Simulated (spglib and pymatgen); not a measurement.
Simulated powder pattern, Cu Kα1, λ = 1.54056 Å (kinematic, ideal powder, no thermal factors, no anomalous dispersion; the 14 strongest lines at most, above 1 %, up to 2θ = 90°):

```
2θ (°)  I/Imax (%)
------  ----------
15.99          100
32.30           12
36.61           14
37.06          6.9
39.86           13
40.50           13
40.60           11
49.06           12
49.96           13
50.16           12
62.26          5.6
63.27          5.2
63.66          5.3
66.51          8.3
```

### Question
Pick the candidate that matches the pattern.
A) LuNiO3, P2₁/c (No. 14), a = 5.1352 Å, b = 5.5241 Å, c = 8.9789 Å, α = γ = 90.00°, β = 124.67°
B) La4Ni3O10, I4/mmm (No. 139), a = b = 3.8730 Å, c = 28.0059 Å, α = β = γ = 90.00°
C) Na(NiO2)2, Pc (No. 7), a = 5.6878 Å, b = 4.8473 Å, c = 12.3330 Å, α = γ = 90.00°, β = 116.07°
D) ErNiO3, P2₁/c (No. 14), a = 5.1814 Å, b = 5.5590 Å, c = 9.0516 Å, α = γ = 90.00°, β = 124.87°

### Answer
C, Na(NiO2)2, Pc (No. 7), a = 5.6878 Å, b = 4.8473 Å, c = 12.3330 Å, α = γ = 90.00°, β = 116.07°

Other candidates: La4Ni3O10, DFT-relaxed, Materials Project mp-19298; ErNiO3, DFT-relaxed, Materials Project mp-1189736; LuNiO3, DFT-relaxed, Materials Project mp-1105866.

Structure: Materials Project mp-1176434, relaxed with DFT. (spglib and pymatgen; tolerance 0.01 Å.)
